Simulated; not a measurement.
CH3FGe, SMILES `[CH3][Ge][F]` (excited triplet) (charge 0, multiplicity 3). This triplet is an excited state, 2.02 eV above the relaxed singlet at the level frozen-core CCSD(T)/cc-pVTZ // B3LYP-D3(BJ)/def2-TZVP.

All values below come from frozen-core CCSD(T)/cc-pVDZ // B3LYP-D3(BJ)/def2-TZVP run with an electronic-structure code.

Input for the program:
```yaml
crystal:
  periodic: [false, false, false]
  atoms:
    - { symbol: C, position_ang: [-0.687602, 0.025971, 0.015613] }
    - { symbol: Ge, position_ang: [1.192645, -0.369652, 0.741248] }
    - { symbol: F, position_ang: [2.390964, 0.093747, -0.481658] }
    - { symbol: H, position_ang: [-0.781401, -0.555377, -0.897689] }
    - { symbol: H, position_ang: [-1.389625, -0.292672, 0.780186] }
    - { symbol: H, position_ang: [-0.724981, 1.097983, -0.1577] }
basis:
  gaussian: { orbitals: cc-pVDZ }
correlation:
  method: ccsd_t
magnetization:
  spin_polarized: true
  initial_magnetization: 2
```

Output:

```
Functional definition: HF
718 factors; integrals over basis functions are off by at most 1.2e-3 eV
mean field evaluation 1: about -60253.3209 eV, gradient 2.1e1 eV
mean field evaluation 2: about -60253.3665 eV, gradient 2.1e1 eV
mean field evaluation 4: about -60255.6462 eV, gradient 2.5e0 eV
mean field evaluation 8: about -60255.7555 eV, gradient 2.7e-1 eV
mean field evaluation 16: about -60253.3207 eV, gradient 2.1e1 eV
mean field evaluation 32: about -60251.9467 eV, gradient 8.5e-1 eV
mean field evaluation 64: about -60252.0692 eV, gradient 8.9e-4 eV
mean field -60255.75895212 eV, -2214.3582986702 hartree, gradient 5.1e-6 eV, S^2 2.016111; 0 other end points of the search recorded, 0 dependent functions left out
11 core orbitals not correlated
reference -60255.75895212 eV, -2214.3582986702 hartree; 15, 13 occupied and 44, 46 virtual orbitals, 718 factors
second order -11.14039660 eV of doubles, -0.00000000 eV of singles
cycle   1  -11.48577980 eV  change   -3.5e-1 eV  update   9.2e-2
cycle   2  -11.79686899 eV  change   -3.1e-1 eV  update   3.1e-2
cycle   3  -11.90738265 eV  change   -1.1e-1 eV  update   2.0e-2
cycle   4  -11.90864962 eV  change   -1.3e-3 eV  update   6.2e-3
cycle   5  -11.90635073 eV  change    2.3e-3 eV  update   3.1e-3
cycle   6  -11.90672305 eV  change   -3.7e-4 eV  update   1.3e-3
cycle   7  -11.90691610 eV  change   -1.9e-4 eV  update   6.9e-4
cycle   8  -11.90698438 eV  change   -6.8e-5 eV  update   2.7e-4
cycle   9  -11.90705980 eV  change   -7.5e-5 eV  update   1.3e-4
cycle  10  -11.90704080 eV  change    1.9e-5 eV  update   4.6e-5
cycle  11  -11.90704117 eV  change   -3.7e-7 eV  update   2.5e-5
perturbative correction -0.29878677 eV, -0.0109802111 hartree
Total energy: -60267.96478006 eV, -2214.8068545735 hartree
```
